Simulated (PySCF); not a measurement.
Gas-phase reaction: AlF3.NH3 + N → AlH + 3 F + 2 NH

Energies from PySCF, thermal terms from the rigid-rotor harmonic-oscillator model, ideal gas at 1 bar. † marks an energy on the PBE0/def2-TZVP geometry and frequencies; other levels use their own. CCSD(T) freezes the core. 6-31G* has spherical d functions here. Open shells (unrestricted): N (multiplicity 4), F (multiplicity 2, electronic degeneracy 6), NH (multiplicity 3); the rest are closed-shell singlets. Spin-orbit splitting is ignored; it lowers the true energy and changes the entropy of F. B3LYP is the form with VWN-RPA correlation. Adducts (AlF3.NH3) have no counterpoise correction, and HF, PBE, BLYP, B3LYP and PBE0 lack dispersion. AlF3.NH3: computed as isolated molecules; such fragments, hydroxides, amides, oligomers or adducts are transient or little studied in the gas. CCSD(T) isn't extrapolated to the basis-set limit; its ΔH°(298 K) is 2027.5 kJ in def2-SVP and 2093.8 kJ in def2-TZVPP. The harmonic model lacks anharmonicity and excited electronic states, which grow with temperature; levels with a mode under 35 cm⁻¹ are left out. Soft modes under 120 cm⁻¹ make the harmonic entropy rough for AlF3.NH3.

ΔH° and ΔS° at 298 K: B3LYP/6-31G* 2049 kJ, 532 J/K; BLYP/def2-TZVP† 2056 kJ, 527 J/K; CCSD(T)/def2-SVP† 2027 kJ, 527 J/K.

### Question
With the heat capacities included, give log10 K (1 bar) at 600, 1000, 1200, 1800, 2000 K from B3LYP/6-31G*, BLYP/def2-TZVP†, CCSD(T)/def2-SVP†.

### Answer
| T (K) | B3LYP/6-31G* | BLYP/def2-TZVP† | CCSD(T)/def2-SVP† |
|---|---|---|---|
| 600 | -150.4 | -151.2 | -148.8 |
| 1000 | -78.9 | -79.5 | -78.1 |
| 1200 | -61.1 | -61.7 | -60.4 |
| 1800 | -31.4 | -31.9 | -31.1 |
| 2000 | -25.5 | -26.0 | -25.3 |
